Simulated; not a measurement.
Li2O (antifluorite type), a model cell with F and charge-balancing vacancies on random sites, cell Li62O30F2, with the crystal as the starting point [in the run: it stayed crystalline; mean temperature 711 K (target 700 K)]; MD at a mean temperature of 711 K and a mean pressure of -0.3 GPa, 7.5 ps sampled (in preparation the cell's shape was held), k-points: Γ only, no spin polarisation or spin-orbit coupling.

Prepared at the same level. Nuclei are classical, so zero-point motion is missing. On the run's last frame a denser k-mesh moved the forces by 0.003 eV/Å rms, the static pressure by -0.02 GPa and the free energy by -2 meV/atom, which is about how far such values are converged. Warnings of the run: stress scf threshold loose, symmetry auto disabled.

Q: Estimate the first peak of g(Li-O); coordination of O (bonds up to Li-O 3.06 Å) that PBE returns for this input.

A: 
The first peak of g(Li-O) is 1.96 Å, height 5.1. The coordination of O (bonds up to Li-O 3.06 Å) is 7.82 (8-fold 82 %, 7-fold 18 %).
